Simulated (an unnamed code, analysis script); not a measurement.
Computed results, one entry a study.

**Fixed-spin-moment curve of MnSi**

Symmetry: P2_13, No. 198, cubic system. The conventional cell has a = 4.548 Å, b = 4.548 Å, c = 4.548 Å, α = 90.00°, β = 90.00°, γ = 90.00°. Nearest to Mn lie 7 Si at 2.30 to 2.53 Å. Si has 7 Mn at 2.30 to 2.53 Å nearest. Farther neighbours are not listed.

- method: PBE, PAW set soft_1; collinear runs at fixed total moment and in a field on the spins (and 4 further levels or steps)
- program: the unnamed code and analysis script 1
- settings of one run: cutoff 420 eV, 9×9×9 k-mesh, Fermi-Dirac occupations, smearing width 0.05 eV
- notes: The database entry behind the starting cell differs from later determinations by our own check (0.1 to 0.3 % short, probably kX units). In doubt: the program’s search for lower states was switched off, so a lower magnetic state than those reached may exist.
- state of the free run: ferromagnetic
- net moment of the free run: 3.94 μB
- energy of the free run from the state without spin: -244 meV a cell
- lowest of the fixed moments tried: M = 4 μB, -243 meV
- dM/dB between 0 and 300 T: 0.139 μB a cell per 1000 T

At this level the system is magnetic: the free run keeps 1.00 μB on the largest site. No other order was typed. Among the fixed moments, E(M) falls 243 meV below the state without spin and is lowest near 4 μB on this grid.

Measured cost of this study's runs, whether or not they are used above (unnamed code, MnSi, 8 atoms, cutoff 420 eV), on shared hosts:

| run | level | k-mesh | hardware | runs | wall time |
| --- | --- | --- | --- | --- | --- |
| SCF | PBE, spin-polarised | 7×7×7 | 2 threads of Arm Neoverse V2 | 1 | 14 s |
| SCF, from a saved state | PBE, spin-polarised | 9×9×9 | 2 threads of Arm Neoverse V2 | 1 | 15 s |
| SCF | PBE | 9×9×9 | 1 thread of Arm Neoverse V2 | 2 | 16 s each |
| SCF | PBE, spin-polarised | 9×9×9 | 1 thread of Arm Neoverse V2 | 13 | 36 s to 2.7 min each |

Each time is that of one step. Some steps read the files of earlier runs, which need not all be listed here.

[Hosts, paths, dates, database ids (printed as entryN), source tags and the programs' standing remarks are cut or masked in the printed files.]
